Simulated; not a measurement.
Checking a run of the unnamed code on Ni (I4_1/amd, 2 atoms in the cell). The aim is a self-consistent single point with DFT, PBE, plane waves, default PAW files.

Cell that was meant: a = 3.3184 Å, b = 3.3184 Å, c = 3.3184 Å, α = 97.44°, β = 97.44°, γ = 137.81°.

Part of the input:

Input for the unnamed code:
```yaml
  atoms:
    - { symbol: Ni, position_ang: [0.000000, 2.189178, 0.597221], spin: 2.0 }
    - { symbol: Ni, position_ang: [0.000000, 0.000000, 0.000000], spin: 2.0 }
basis:
  ecutrho_ratio: 2
kpoints:
  mp_grid:
    grid: [10, 10, 10]
```

Log, with long lists cut:

```
WARN basis.ecutwfc = 420 eV, the default
WARN basis.ecutrho_ratio = 2 (ecutrho = 840 eV) is below the records' recommended cutoff
   [... lines left out ...]
Magnetic group: BNS 141.551 (UNI 1211), of the structure as read, at distance tolerance 2.8e-5 Å
k-points: 102 of 1000
Initial density: superposition of atomic densities (chi_scale 0.1, normalization cell)
Starting moments: Σ|m| = 4 μB on 2 of 2 sites
Initial wavefunctions: pseudopotential atomic-orbital guess
Eigensolver: davidson
Functional: x = pbe(κ = 0.804, μ = 0.2195149727645171), c = pbe(β = 0.06672455060314922)
iter 1 solved again at ethr=1.64e-3 eV; its pass at ethr=3.10e-3 eV (dr2=5.90e-1 eV) is discarded
SCF iter   1: F=—  HF=-11676.735972 eV  |F-HF|=—  |Δ(HF+E_count)|=         —  Δρ=1.51e-1 (↑1.51e-1 ↓9.42e-2)  dr2=5.90e-1  dr2_m=3.10e0  M=1.938 μB ∫|m|=2.032 μB  β_m=0.30  ethr=1.64e-3  ⟨swp⟩=1.0  Hψ=24151  notcnv=0
Mixer restart at iter 1: flushing history
all-band conjugate gradients solve this SCF's bands
preconditioner: auto → none
   [... lines left out ...]
SCF iter  14: F=—  HF=-11678.498403 eV  |F-HF|=—  |Δ(HF+E_count)|=   5.39e-6  S|Δr|=    0.00e0  Δρ=2.92e-5 (↑2.92e-5 ↓1.60e-5)  dr2=1.12e-7  dr2_m=7.68e-8  M=1.291 μB ∫|m|=1.418 μB  β_m=0.80  ethr=2.18e-10  ⟨swp⟩=6.4  Hψ=23303  notcnv=0
SCF iter  15: F=-11678.498404 eV  HF=-11678.498404 eV  |F-HF|=4.85e-9  |Δ(HF+E_count)|=   6.33e-8  S|Δr|=    0.00e0  Δρ=6.74e-6 (↑6.24e-6 ↓6.74e-6)  dr2=7.73e-9  dr2_m=4.54e-9  M=1.291 μB ∫|m|=1.418 μB  ethr=2.18e-10  ⟨swp⟩=2.9  Hψ=15798  notcnv=0
SCF 1 converged in 15 iterations: F = -11678.498404 eV  dr2 = 7.73e-9
Stability not checked (fill_not_monotonic)
Magnetization: 1.2907 μB (18.6453 up, 17.3547 down)
Absolute magnetization: 1.4196 μB (∫|ρ↑−ρ↓|, with the PAW one-centre terms)
Spin contamination: 0.0117 ħ² per cell (⟨S²⟩ above its minimum at these occupations)
Per-site moments (μB) at R_I (Å): [(0.672774176947681, 0.9360363288183687), (0.6727741769476806, 0.9360363288183687)]
Free energy (F): -11678.498404 eV
Internal energy: -11678.497573 eV  (E = F + TS)
E sigma→0 (E₀):  -11678.498196 eV
   [... lines left out ...]
Fermi energy:    17.048816 eV
   [... lines left out ...]
  P = ⅓ Tr σ = 9.2416 GPa (92.416 kbar)
  The stress holds the Pulay correction, which leaves out the density cutoff's part. Without it, at fixed plane waves, as pw.x and ABINIT print it …
settings of this run that can trade accuracy for cost: basis.ecutrho_ratio < 4. Do not mix this run's numbers with those of runs without the same settings …
```

Task: Can these results be used? Check the input.

Result: The run is not sound. The fault is a density cutoff or grid that is too coarse. The charge density holds wave vectors up to twice those of the orbitals (four times the energy cutoff), and augmentation charges need more still. To fix it, restore the density cutoff. The run converged in 15 iterations without an error; against the sound input the free energy falls by 7.0 meV/atom, the pressure goes from 8.54 to 9.24 GPa and the size of the net moment stays at 0.65 μB/atom. The full log also holds (shortened here): “WARN basis.ecutrho_ratio = 2 (ecutrho = 840 eV) is below the records' recommended cutoff”. At a fixed set of plane waves, without the program's Pulay estimate, the pressure is 9.17 GPa against 8.47 GPa.

An input that runs soundly differs in these lines (not the only fix; some lines may just follow from the change or write a value another way):
```diff
-basis:
-  ecutrho_ratio: 2
```

With that input, the run converged in 15 iterations: free energy E − TS (on the zero of these files) -11678.4844 eV; Fermi level (on the code's own zero) 17.05 eV; pressure 8.54 GPa; size of the cell's spin moment 1.29 μB (DFT, PBE, plane waves, default PAW files).

On the sound input: the starting cell was generated: these elements placed on a structure prototype, without a prior relaxation; it need not be a known phase or ordering of this composition. The magnetic order is the one reached from the typed start; others were not searched systematically. With a pressure of about 9 GPa the cell is away from its equilibrium volume at this level. The unnamed code's pressure includes its estimate of the finite-basis (Pulay) stress.
